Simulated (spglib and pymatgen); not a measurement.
Total pair distribution g(r) of the ideal crystal, all pairs weighted alike, broadened by a Gaussian of σ = 0.08 Å:

```
r (Å) | g(r)
      2.0 |  0.00
      2.1 | # 0.08
      2.2 | ##### 0.74
      2.3 | ############# 2.04
      2.4 | ############## 2.21
      2.5 | ##### 0.73
      2.6 |  0.06
      2.7 |  0.00
      2.8 |  0.00
      2.9 | # 0.16
      3.0 | ######### 1.42
      3.1 | ####################### 3.69
      3.2 | ############################## 4.89
      3.3 | ############### 2.46
      3.4 | ## 0.30
      3.5 |  0.01
      3.6 |  0.00
      3.7 |  0.00
      3.8 | # 0.12
      3.9 | ###### 1.05
      4.0 | ############ 2.03
      4.1 | ####### 1.10
      4.2 | ######### 1.50
      4.3 | ######### 1.52
      4.4 | ## 0.34
      4.5 |  0.02
      4.6 |  0.02
      4.7 | ## 0.32
      4.8 | ######### 1.45
      4.9 | ############ 1.92
      5.0 | ######## 1.27
      5.1 | #### 0.63
      5.2 | ######## 1.30
      5.3 | ########### 1.74
      5.4 | ####### 1.06
      5.5 | ### 0.43
      5.6 | ## 0.39
      5.7 | #### 0.65
      5.8 | ########### 1.77
      5.9 | ########### 1.73
      6.0 | ######## 1.34
```

Q: Pick the candidate that matches the pair distribution.
A. CaSi2, R-3m, hexagonal axes (No. 166), a = b = 3.8383 Å, c = 15.8355 Å, α = β = 90.00°, γ = 120.00°
B. CaSi2, P-3m1 (No. 164), a = b = 3.8844 Å, c = 4.9177 Å, α = β = 90.00°, γ = 120.00°
C. CaSi2, R-3m, hexagonal axes (No. 166), a = b = 3.8696 Å, c = 30.3478 Å, α = β = 90.00°, γ = 120.00°
D. CaSi2, I4₁/amd, origin choice 1 (No. 141), a = b = 4.2567 Å, c = 13.5230 Å, α = β = γ = 90.00°

A: D, CaSi2, I4₁/amd, origin choice 1 (No. 141), a = b = 4.2567 Å, c = 13.5230 Å, α = β = γ = 90.00°

Other candidates: CaSi2, DFT-relaxed, Materials Project mp-2700; CaSi2, DFT-relaxed, Materials Project mp-8372; CaSi2, DFT-relaxed, Materials Project mp-2699.

Coordinates from mp-862 of the Materials Project (computed, not measured). Worked out with spglib and pymatgen to 0.01 Å.
